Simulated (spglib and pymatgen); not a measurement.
## Er₃AlC structure problem

```cif
data_CAlEr3
_chemical_formula_sum 'Er3 Al1 C1'
_space_group_name_H-M_alt 'Pm-3m'
_space_group_IT_number 221
_space_group_name_Hall '-P 4 2 3'
_cell_length_a 4.80526
_cell_length_b 4.80526
_cell_length_c 4.80526
_cell_angle_alpha 90.000
_cell_angle_beta 90.000
_cell_angle_gamma 90.000
loop_
_atom_site_label
_atom_site_type_symbol
_atom_site_symmetry_multiplicity
_atom_site_Wyckoff_symbol
_atom_site_fract_x
_atom_site_fract_y
_atom_site_fract_z
_atom_site_occupancy
Er1 Er 3 c 0.00000 0.50000 0.50000 1
Al1 Al 1 a 0.00000 0.00000 0.00000 1
C1 C 1 b 0.50000 0.50000 0.50000 1
```

Task: Compute the powder pattern for neutron radiation (λ = 1.5401 Å).

Result: Simulated powder pattern, neutron, λ = 1.5401 Å (kinematic, ideal powder, no thermal factors, coherent scattering alone; the 30 strongest lines at most, above 1 %, up to 2θ = 90°):

| 2θ (°) | d (Å) | I/Imax (%) | hkl |
|---|---|---|---|
| 18.44 | 4.805 | 39 | (100) |
| 26.20 | 3.398 | 1.7 | (110) |
| 32.23 | 2.774 | 60 | (111) |
| 37.39 | 2.403 | 94 | (200) |
| 42.00 | 2.149 | 33 | (210) |
| 46.22 | 1.962 | 1.2 | (211) |
| 53.91 | 1.699 | 100 | (220) |
| 57.47 | 1.602 | 24 | (221)+(300) |
| 64.21 | 1.449 | 56 | (311) |
| 67.44 | 1.387 | 48 | (222) |
| 70.59 | 1.333 | 14 | (320) |
| 73.68 | 1.284 | 1.2 | (321) |
| 79.73 | 1.201 | 29 | (400) |
| 82.71 | 1.165 | 24 | (410)+(322) |
| 88.62 | 1.102 | 38 | (331) |

Coordinates from mp-568021 of the Materials Project (computed, not measured). (spglib and pymatgen; tolerance 0.01 Å.)
